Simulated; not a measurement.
An input for the program (CsPbBr3 (Pm-3m)):

```yaml
crystal:
  lattice:
    - [5.94863082, 0.0, 0.0]
    - [0.0, 5.94863082, 0.0]
    - [0.0, 0.0, 5.94863082]
  atoms:
    - { symbol: Cs, position: [0.0, 0.0, 0.0] }
    - { symbol: Pb, position: [0.5, 0.5, 0.5] }
    - { symbol: Br, position: [0.5, 0.5, 0.0] }
    - { symbol: Br, position: [0.5, 0.0, 0.5] }
    - { symbol: Br, position: [0.0, 0.5, 0.5] }
kpoints:
  mp_grid: { grid: [6, 6, 6] }
hamiltonian:
  xc: pbe
  pseudopotentials: { kind: paw, paw: { folder: soft_1 } }
scf:
  occupations: { method: fixed }
gw:
  n_empty_bands: 144
  ecut_chi: 110
  qp_bands: [v1, c1]
  qp_kpoints: []
  bse:
    transition_bands: [v2, c3]
    qp_source: scissors
    spin: singlet
    broadening: 0.1
    e_max: 5
    de: 0.05
    n_excitons: 8
    scissors: 1.138
```

```sh
dft run input.yaml --threads 2 --pin off --max-ram 92160MiB --backend cuda --events-out ev --progress --plain --runs-dir out --devices 1 --max-vram 13GiB
```

**Question.** How long will it take on 1 × NVIDIA H100 80GB HBM3 (shared by 6 runs) with 2 threads of AMD EPYC 7R13 (Zen 3), shared host, and how much memory?

It took 31 s; on shared hardware allow 15 s to 61 s. Peak host memory was 2.7 GiB. The sizes that set the cost: 4067 plane waves a state, 20 irreducible k points, 166 bands summed, 515 plane waves in the screening, 1350 rows in the electron-hole matrix and 8 SCF cycles.

The kernel grows as the square of the matrix size, and full diagonalisation as its cube.

[Paths, hosts, dates, memory and timing lines, banners, echoed tables and standing remarks are left out of the program output.]

[Logs are printed without paths, hosts, clocks, repeated set-up lines and the standing remarks that a program may print on its own settings, such as how far it seeks lower states.]

[Runs of the session that timed out or met a known fault of the program may be left out.]

[Cells called generated may have been cut or substituted from an entry of the Crystallography Open Database or the Materials Project.]

[Hosts, paths, dates, database ids (printed as entryN), source tags and the programs' standing remarks are cut or masked in the printed files.]
